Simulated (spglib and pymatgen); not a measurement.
```cif
data_C8Gd4Ru4
_chemical_formula_sum 'Gd4 Ru4 C8'
_space_group_name_H-M_alt 'Cmcm'
_space_group_IT_number 63
_space_group_name_Hall '-C 2c 2'
_cell_length_a 4.36735
_cell_length_b 9.30240
_cell_length_c 5.19954
_cell_angle_alpha 90.000
_cell_angle_beta 90.000
_cell_angle_gamma 90.000
loop_
_atom_site_label
_atom_site_type_symbol
_atom_site_symmetry_multiplicity
_atom_site_Wyckoff_symbol
_atom_site_fract_x
_atom_site_fract_y
_atom_site_fract_z
_atom_site_occupancy
Gd1 Gd 4 c 0.00000 0.18297 0.75000 1
Ru1 Ru 4 b 0.00000 0.50000 0.00000 1
C1 C 8 g 0.15707 0.08501 0.25000 1
```

Problem. How many optical modes are there at Γ, of which symmetry, and which show in IR and Raman spectra?

Solution. Point group mmm, 8 atoms in the primitive cell, 24 modes. Γ = 3Ag + 3B1g + B2g + 2B3g + 2Au + 4B1u + 5B2u + 4B3u. Acoustic: B1u + B2u + B3u. IR active: 3B1u + 4B2u + 3B3u. Raman active: 3Ag + 3B1g + B2g + 2B3g. Silent: 2Au. (Labels as in phonopy's character tables, standard setting.)

Problem. Can this crystal be polar, piezoelectric or chiral, and how many independent tensor components has it?

Solution. 
```
Property                                                                               Result
------------------------  -------------------------------------------------------------------
Point group                                                                               mmm
Centre of inversion                                                                       yes
Chiral (Sohncke) group                                                                     no
Spontaneous polarisation                                                            forbidden
Dielectric tensor                                       3 independent; non-zero ε11, ε22, ε33
Piezoelectric tensor                                                                 all zero
Elastic tensor            9 independent; non-zero C11, C12, C13, C22, C23, C33, C44, C55, C66
```

(Cartesian frame: a along x, b in the xy plane; Voigt indices.)

Coordinates from mp-582826 of the Materials Project (computed, not measured). Analysis: spglib and pymatgen, 0.01 Å.
